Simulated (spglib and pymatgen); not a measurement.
```cif
data_HoTl3
_chemical_formula_sum 'Ho1 Tl3'
_space_group_name_H-M_alt 'Pm-3m'
_space_group_IT_number 221
_space_group_name_Hall '-P 4 2 3'
_cell_length_a 4.71117
_cell_length_b 4.71117
_cell_length_c 4.71117
_cell_angle_alpha 90.000
_cell_angle_beta 90.000
_cell_angle_gamma 90.000
loop_
_atom_site_label
_atom_site_type_symbol
_atom_site_symmetry_multiplicity
_atom_site_Wyckoff_symbol
_atom_site_fract_x
_atom_site_fract_y
_atom_site_fract_z
_atom_site_occupancy
Ho1 Ho 1 a 0.00000 0.00000 0.00000 1
Tl1 Tl 3 c 0.00000 0.50000 0.50000 1
```

Task: What layers does a cut along (001) meet, and what is the surface unit cell?

Result: Surface mesh 4.711 Å × 4.711 Å, angle 90.0°, area 22.20 Å². The stacking repeats (up to a lateral shift) every 4.711 Å. Layers (atoms within 0.1 Å grouped), per mesh:

```csv
layer,height (Å),atoms,gap to next (Å)
1,0.00,Tl2,2.36
2,2.36,Ho Tl,2.36
```

The structure is the DFT-relaxed one (GGA, GGA+U or r2SCAN) of Materials Project entry mp-2013. Analysis: spglib and pymatgen, 0.01 Å.
